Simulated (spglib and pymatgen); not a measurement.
Space group Pmmm (No. 47); a = 3.938 Å, b = 5.003 Å, c = 8.701 Å, α = 90.00°, β = 90.00°, γ = 90.00°

```json
[
 {"atom": "Eu", "site": "1e", "symmetry": "mmm", "x": "0.0000", "y": "0.5000", "z": "0.0000"},
 {"atom": "Eu", "site": "1c", "symmetry": "mmm", "x": "0.0000", "y": "0.0000", "z": "0.5000"},
 {"atom": "Cu", "site": "2r", "symmetry": "mm2", "x": "0.0000", "y": "0.5000", "z": "0.3335"},
 {"atom": "Cu", "site": "2q", "symmetry": "mm2", "x": "0.0000", "y": "0.0000", "z": "0.1721"},
 {"atom": "Cu", "site": "1b", "symmetry": "mmm", "x": "0.5000", "y": "0.0000", "z": "0.0000"},
 {"atom": "Ni", "site": "1h", "symmetry": "mmm", "x": "0.5000", "y": "0.5000", "z": "0.5000"},
 {"atom": "Ni", "site": "4v", "symmetry": "m..", "x": "0.5000", "y": "0.2496", "z": "0.2527"}
]
```

The cell is strained by -2 % along [001]; perpendicular directions and fractional coordinates are kept.

Q: What space group results, and how do the sites split?

A: Orthorhombic, point group mmm (order 8, from 8), Pearson symbol oP12. Sites in one of the equivalent settings:

Space group Pmmm (No. 47); a = 3.9378 Å, b = 5.0027 Å, c = 8.5271 Å, α = 90.00°, β = 90.00°, γ = 90.00°

| atom | site | symmetry | x | y | z |
|---|---|---|---|---|---|
| Eu | 1e | mmm | 0.0000 | 0.5000 | 0.0000 |
| Eu | 1c | mmm | 0.0000 | 0.0000 | 0.5000 |
| Cu | 2r | mm2 | 0.0000 | 0.5000 | 0.3335 |
| Cu | 2q | mm2 | 0.0000 | 0.0000 | 0.1721 |
| Cu | 1b | mmm | 0.5000 | 0.0000 | 0.0000 |
| Ni | 1h | mmm | 0.5000 | 0.5000 | 0.5000 |
| Ni | 4v | m.. | 0.5000 | 0.2496 | 0.2527 |

Coordinates from mp-1225966 of the Materials Project (computed, not measured). Worked out with spglib and pymatgen to 0.01 Å.
